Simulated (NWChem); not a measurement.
|  | SMILES | formula | geometry optimised at |
|---|---|---|---|
| A | Br[Te]C | CH3BrTe | PBE0/def2-SVP |
| B | N[Te]N | N2H4Te | PBE0/def2-SVP |
| C | [I][Al]([CH3])[Cl] | CH3AlClI | PBE0/def2-SVP |
| D | [GeH3][Te]Br | GeH3TeBr | PBE0/def2-SVP |

Task: Rank by dipole moment, lowest first, as NWChem gives it at PBE/STO-3G, non-relativistic. Flexible species stand in one conformer each, which need not be the lowest.

Result: A (1.74 D), D (2.22 D), C (2.76 D), B (3.31 D)
